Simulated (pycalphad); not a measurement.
All values are pycalphad results on the COST 507 light-alloy database (1999) (1 atm), not direct measurements. These are 1990s assessments: newer ones move some temperatures and phases. Kinetics are ignored, which matters at the lower temperatures.

**Cu-5.953Cr (wt.%): equilibrium cooling sequence**

```
T (°C)     phases above     phases below
------  ---------------  ---------------
1343.9           LIQUID  BCC_A2 + LIQUID
1074.8  BCC_A2 + LIQUID  BCC_A2 + FCC_A1
```

Changes were sought between steps of 75 K, so a narrower field can be missed.

FCC_A1 is fcc; BCC_A2 is bcc.
